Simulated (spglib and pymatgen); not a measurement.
Space group P2₁/m (No. 11); a = 6.1891 Å, b = 6.1726 Å, c = 9.1858 Å, α = γ = 90.00°, β = 99.97°

```
atom  site  symmetry       x       y       z
----  ----  --------  ------  ------  ------
K       2e         m  0.2435  0.2500  0.9959
K       2e         m  0.8187  0.2500  0.3266
Ti      2e         m  0.3027  0.7500  0.2144
H       2e         m  0.3442  0.2500  0.5332
F       2e         m  0.1840  0.2500  0.5232
F       2e         m  0.5938  0.2500  0.5757
F       4f         1  0.0913  0.5347  0.2214
F       2e         m  0.2183  0.7500  0.0057
F       4f         1  0.5126  0.5335  0.1916
```

Question: Compute the powder pattern for Fe Kα radiation (λ = 1.93735 Å).

Answer: Simulated powder pattern, Fe Kα, λ = 1.93735 Å (kinematic, ideal powder, no thermal factors, no anomalous dispersion; the 30 strongest lines at most, above 1 %, up to 2θ = 90°):

| 2θ (°) | I/Imax (%) | hkl |
|---|---|---|
| 12.29 | 50 | (001) |
| 20.22 | 8.7 | (-1 0 1) |
| 21.90 | 38 | (011) |
| 23.82 | 13 | (101) |
| 24.73 | 13 | (002) |
| 25.81 | 47 | (110) |
| 28.20 | 19 | (-1 0 2) |
| 30.06 | 31 | (111) |
| 30.79 | 18 | (012) |
| 33.69 | 100 | (-1 1 2) |
| 36.58 | 41 | (020) |
| 37.06 | 15 | (200) |
| 38.28 | 36 | (112) |
| 44.66 | 25 | (022) |
| 44.94 | 14 | (103) |
| 48.52 | 19 | (-2 0 3) |
| 48.76 | 16 | (202) |
| 50.72 | 16 | (004) |
| 53.02 | 54 | (-2 2 1) |
| 53.06 | 62 | (220) |
| 53.37 | 19 | (023) |
| 54.27 | 23 | (014) |
| 64.02 | 13 | (-1 3 2) |
| 64.73 | 10 | (005) |
| 70.89 | 10 | (-3 2 2) |
| 77.52 | 11 | (-4 0 1) |
| 77.77 | 16 | (040) |
| 81.96 | 9.8 | (224) |
| 85.55 | 9.1 | (233)+(-4 1 3) |
| 87.93 | 11 | (323) |

Coordinates from mp-1191204 of the Materials Project (computed, not measured). Analysis: spglib and pymatgen, 0.01 Å.
